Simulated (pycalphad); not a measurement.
Source of the numbers: pycalphad with the COST 507 light-alloy database (1999); pressure 1 atm. These are 1990s assessments: newer ones move some temperatures and phases. Phase fractions are per mole of atoms. Kinetics are ignored, which matters at the lower temperatures.

Give the equilibrium state of Ti-31.91Nb (wt.%) at 900 K.

BCC_A2, fraction 0.563, with 49.0 Nb wt.%; HCP_A3, fraction 0.437, with 3.6 Nb wt.%.

BCC_A2 is bcc; HCP_A3 is hcp.
